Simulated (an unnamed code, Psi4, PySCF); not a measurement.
trifluoroiodomethane (CF$_{3}$I), singlet, geometry from GFN2-xTB (core potentials on I). Base run: B3LYP/def2-SVP in PySCF.

Here is a job for PySCF.
```python
from pyscf import gto, scf, dft

mol = gto.M(
    atom='''
F    -1.66535810    1.18875203   -0.23640787
C    -1.18219702   -0.02355094   -0.03090795
F    -1.66741670   -0.47662579    1.11129972
F    -1.60546198   -0.81050249   -1.00399960
I     0.97240214    0.01937154    0.02542297
''',
    basis='def2-svp',
    ecp={'I': 'def2-svp'},
    verbose=4,
)

mf = dft.RKS(mol)
mf.xc = 'b3lyp'
mf.kernel()
```

The same geometry, method and basis name were run in the unnamed code and Psi4 and PySCF, at each program's defaults and at the settings that a row names. The base is PySCF at its defaults. Differences at the defaults can come from grids, fitting, cores and function types together.

```csv
code and settings,ΔE vs base (µEh),basis functions,E (Eh),SCF cycles,dipole (D)
"PySCF, defaults (exact integrals, its default grid, spherical functions)",0.0,82,-635.15465,11,0.73
"Psi4, defaults (density fitting with its default set, its default grid, spherical functions)",-10.3,82,-635.15466,8,0.73
"unnamed code, defaults (factorised integrals, its default grid, spherical functions)",6.1,82,-635.15465,-,-
"PySCF, density fitting with def2-universal-jkfit",-7.0,82,-635.15466,11,0.73
"PySCF, fine grid",5.9,82,-635.15465,11,0.73
"Psi4, exact integrals, spherical functions, fine grid",4.4,82,-635.15465,11,0.73
"unnamed code, high accuracy",5.6,82,-635.15465,-,-
```
